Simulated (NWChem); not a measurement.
A series in which one site is exchanged, each optimised at B3LYP/6-31G* with NWChem, gas phase unless a solvent is named. All stand in one matching conformer (torsions within 35°), which need not be the lowest. Pople sets run with spherical d functions. This build's default masses of Se (78.918 u) and Br (79.917 u) are each other's, which moves their modes by up to 0.6 %. Shieldings are non-relativistic GIAO values without spin-orbit effects.

A: C=[CH][Ga]([NH2])[F] (C2H5FGaN; site = F)
B: C=[CH][Ga]([NH2])[Cl] (C₂H₅ClGaN; site = Cl)
C: C=[CH][Ga]([NH2])[Br] (C₂H₅BrGaN; site = Br)
D: C=[CH][GaH][NH2] (C$_{2}$H$_{6}$GaN; site = H)

Values for A:

- orbital gap (eV), B3LYP/6-31G*: 5.89
- highest harmonic frequency (cm⁻¹), B3LYP/6-31G*: 3664
- lowest singlet excitation, PBE/def2-SVPD, TDA (eV): 4.44
- 15N shift against ammonia, B3LYP/6-31G* (ppm): 31.6

How do these values change for the other members?


```json
[
 {"change from A": "orbital gap (eV), B3LYP/6-31G*", "B": "-0.08", "C": "-0.14", "D": "-0.32"},
 {"change from A": "highest harmonic frequency (cm⁻¹), B3LYP/6-31G*", "B": "+8", "C": "+6", "D": "+20"},
 {"change from A": "lowest singlet excitation, PBE/def2-SVPD, TDA (eV)", "B": "-0.03", "C": "-0.11", "D": "-0.01"},
 {"change from A": "15N shift against ammonia, B3LYP/6-31G* (ppm)", "B": "+14.5", "C": "+20.1", "D": "+30.0"}
]
```
